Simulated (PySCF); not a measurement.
C3H7BO2, SMILES CB(C)C(=O)O.

Coordinates come from a B3LYP-D3(BJ)/def2-SVP optimisation. One conformer was computed; it need not be the lowest.

All values below come from B3LYP-D3(BJ)/def2-SVP run with PySCF.

Frequencies are harmonic and unscaled.

### Question
List the normal modes with their intensities. (An estimate is asked for; the answer gives what the named calculation found.)

### Answer

```
mode  ν (cm⁻¹)  IR (km/mol)  moving atoms (share of kinetic energy)
----  --------  -----------  --------------------------------------
1           34          0.9                  O 60 %, C 25 %, H 15 %
2           67          1.5                                  H 96 %
3           81          1.6                                  H 93 %
4          147          4.5                  O 57 %, C 22 %, H 17 %
5          180          0.2          C 42 %, H 27 %, O 19 %, B 11 %
6          277          1.0                  C 43 %, H 37 %, O 20 %
7          426          0.7                  H 44 %, B 37 %, O 12 %
8          500         33.0          O 33 %, C 27 %, H 23 %, B 16 %
9          586         45.4                          H 66 %, C 30 %
10         626          8.8                          H 75 %, C 19 %
11         706         21.0                  C 36 %, O 32 %, H 32 %
12         746         75.5                  C 45 %, H 38 %, O 16 %
13         824          0.5            H 53 %, C 29 %, O 9 %, B 9 %
14         868          1.5                          H 67 %, C 31 %
15         919         38.4                  B 40 %, H 38 %, C 21 %
16        1100        204.9          O 27 %, B 26 %, C 24 %, H 23 %
17        1159         40.4                          B 55 %, H 38 %
18        1193         86.0                  H 56 %, O 22 %, B 16 %
19        1304         17.4                          H 74 %, C 24 %
20        1320        128.7                  H 59 %, C 29 %, B 12 %
21        1373         36.4          C 48 %, H 32 %, O 11 %, B 10 %
22        1414          0.9                                  H 93 %
23        1420         14.2                           H 83 %, C 9 %
24        1445          1.1                                  H 94 %
25        1450          8.1                                  H 91 %
26        1812        215.8                          C 61 %, O 36 %
27        2999          0.7                                  H 96 %
28        3003          0.1                                  H 96 %
29        3079         11.2                                  H 92 %
30        3080          6.7                                  H 92 %
31        3126          4.2                          H 90 %, C 10 %
32        3127         21.9                          H 90 %, C 10 %
33        3681         45.6                                  H 94 %
```
